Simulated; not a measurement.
## Grain boundary: LiH (rock salt), Σ9 (221) [1-10] symmetric tilt

Calculation: PBE (plane waves to 420 eV, PAW).

Neutral model bicrystal of 68 atoms with two boundaries 11.600 Å apart; in-plane vectors held at the bulk lattice, atoms and the length along the normal relaxed; energies against the perfect crystal on the same in-plane k-mesh, with unlike sampling along the normal. The start was the one ranked first by a machine-learned potential among up to 14. The relaxation kept the symmetry of its start, so a lower minimum of less symmetry isn't excluded. k-points: Γ-centred 3×8×1 mesh; occupations: Fermi-Dirac, 0.050 eV; spin polarisation not allowed. Spin-orbit coupling is left out.

Other starts may relax lower; the energy is an upper bound for this boundary.

| Quantity | Value |
|---|---|
| misorientation | 141.06°, twice the angle from the plane (001) |
| boundary energy (mean of the two boundaries) | 0.69 J/m² |
| excess volume per area | about 0.25 Å |
| number of neighbours within 2.367 Å | 4 for 8 atoms, 5 for 8 atoms, 6 for 52 atoms |
| mean H-Li distance (least to greatest) | 1.989 Å (1.832 to 2.081) |
| Kohn-Sham gap of the cell on its k-mesh | 3.03 eV |
| weight of the highest filled level on the atoms near the boundaries | 0.53 |
| weight of the lowest empty level on the atoms near the boundaries | 0.52 |
